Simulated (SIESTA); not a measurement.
**Convergence study of the k-point mesh for Na₂S (I4mm, 3 atoms in the cell)**

```yaml
crystal:
  lattice:
    - [0.00000, 3.26019, 3.26019]
    - [3.26019, 0.00000, 3.26019]
    - [3.26019, 3.26019, 0.00000]
  atoms:
    - { symbol: Na, position: [0.25000, 0.25000, 0.25000] }
    - { symbol: Na, position: [0.75000, 0.75000, 0.75000] }
    - { symbol: S, position: [0.00767, 0.00767, 0.99233] }
```

Method of the run: SIESTA with GGA PBE, numerical atomic orbitals DZP, PseudoDojo PBE standard norm-conserving potentials (rewritten from UPF to PSML).

Base settings: XC.functional = GGA; XC.authors = PBE; potentials = PseudoDojo PBE standard; PAO.BasisSize = DZP; PAO.EnergyShift = 0.01 Ry; MeshCutoff = 300 Ry; kgrid.MonkhorstPack = 7 7 7; OccupationFunction = FD; ElectronicTemperature = 232.09 K; MaxSCFIterations = 150.

The second cell is the first with its lattice scaled by 0.98.

Only quantities that move along the ladder and can be compared are tabulated.

Core times come from one kind of shared machine, to one figure; runs under 30 s give none.

The starting cell has typed, rounded lattice constants, without a prior relaxation at this level. Its lattice was rescaled by up to half a per cent. One atom was moved a little off its site on purpose. Values carry the incompleteness of an atom-centred basis.

| kgrid.MonkhorstPack | free energy less the last step's (meV/atom) | energy of the compressed cell less the first (meV/atom) | pressure (GPa) | gap on the mesh (eV) | core time / last (rough) |
|---|---|---|---|---|---|
| 2 2 2 | 122.79 | 16.48 | 0.84 | 2.421 | – |
| 3 3 3 | 7.79 | 9.67 | 0.04 | 2.528 | – |
| 4 4 4 | 1.29 | 9.55 | 0.08 | 2.538 | – |
| 5 5 5 | 0.29 | 9.04 | 0.02 | 2.540 | – |
| 6 6 6 | 0.15 | 9.18 | 0.04 | 2.541 | – |
| 7 7 7 | -0.02 | 9.07 | 0.02 | 2.541 | – |
| 8 8 8 | 0.02 | 9.10 | 0.03 | 2.541 | – |
| 9 9 9 | 0.00 | 9.08 | 0.03 | 2.541 | – |
| 10 10 10 | 0.01 | 9.09 | 0.03 | 2.541 | – |
| 11 11 11 | 0.00 | 9.08 | 0.03 | 2.541 | 0.4 |
| 13 13 13 | 0.00 | 9.09 | 0.03 | 2.541 | – |
| 14 14 14 | 0.00 | 9.09 | 0.03 | 2.541 | 0.6 |
| 15 15 15 | 0.00 | 9.09 | 0.03 | 2.541 | – |
| 17 17 17 | 0.00 | 9.09 | 0.03 | 2.541 | 0.9 |
| 19 19 19 | 0.00 | 9.09 | 0.03 | 2.541 | 1 |

Coarsest kgrid.MonkhorstPack that holds the free energy within 2 meV/atom of the last step, with all finer ones: 4 4 4; the step before is off by 7.8 meV/atom.

Coarsest kgrid.MonkhorstPack that holds the pressure within 0.5 GPa of the last step, with all finer ones: 3 3 3; the step before is off by 0.82 GPa.

The energy difference between the two cells stays within 1 meV/atom of the last step's from 3 3 3 on, the total only from 5 5 5 on: much of the error is common to both cells and cancels.
